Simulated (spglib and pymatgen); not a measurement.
P₃Pd: cubic, a = 8.2225 Å, b = 8.2225 Å, c = 8.2225 Å, α = 90.00°, β = 90.00°, γ = 90.00°.

Q: Compute d for (1 -1 1) and (1 1 -2) and their interplanar angle.

A: d(1 -1 1) = 4.747 Å, d(1 1 -2) = 3.357 Å, angle between normals 118.1°; both lie in the zone [132].

Q: Compute d for (233) and (2 1 -2) and their interplanar angle.

A: d(233) = 1.753 Å, d(2 1 -2) = 2.741 Å, angle between normals 85.9°; both lie in the zone [-9 10 -4].

Q: Give the spacings of the planes (-2 3 0) and (3 -1 3) and the angle between them.

A: d(-2 3 0) = 2.281 Å, d(3 -1 3) = 1.886 Å, angle between normals 124.9°; both lie in the zone [9 6 -7].

Structure: Materials Project mp-1021498, relaxed with DFT. Worked out with spglib and pymatgen to 0.01 Å.
